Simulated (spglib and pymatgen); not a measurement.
A powder of SrEuTiNbO$_{6}$ is cubic.

Simulated powder pattern, Cu Kα, λ = 1.54184 Å (kinematic, ideal powder, no thermal factors, no anomalous dispersion; the 18 strongest lines at most, above 1 %, up to 2θ = 90°):

```tsv
2θ (°)	I/Imax (%)
19.13	11
22.12	3.3
31.48	100
37.10	6.8
38.81	12
45.12	34
49.43	3.2
50.80	2.2
56.06	39
59.79	2.3
65.72	20
69.15	2.3
70.27	1.3
74.69	17
79.02	3.5
83.29	6.7
86.47	1.3
```

### Question
Index the lines and give the lattice centring and cell parameters.

### Answer
With 1/d² = (h² + k² + l²)/a², the values of sin²θ stand in the ratios 3 : 4 : 8 : 11 : 12 : 16 : 19 : 20 : 24 : 27 : 32 : 35 : 36 : 40 : 44 : 48 : 51. Centring F, a = b = c = 8.037 Å, α = β = γ = 90.00°. Lines: 19.13° (111), 22.12° (200), 31.48° (220), 37.10° (311), 38.81° (222), 45.12° (400), 49.43° (331), 50.80° (420), 56.06° (422), 59.79° (511)+(333), 65.72° (440), 69.15° (531), 70.27° (442)+(600), 74.69° (620), 79.02° (622), 83.29° (444), 86.47° (711)+(551). The structure behind the pattern has space group F-43m (No. 216); the lines alone need not fix it.

Coordinates from mp-1519324 of the Materials Project (computed, not measured). By spglib and pymatgen, symprec 0.01 Å.
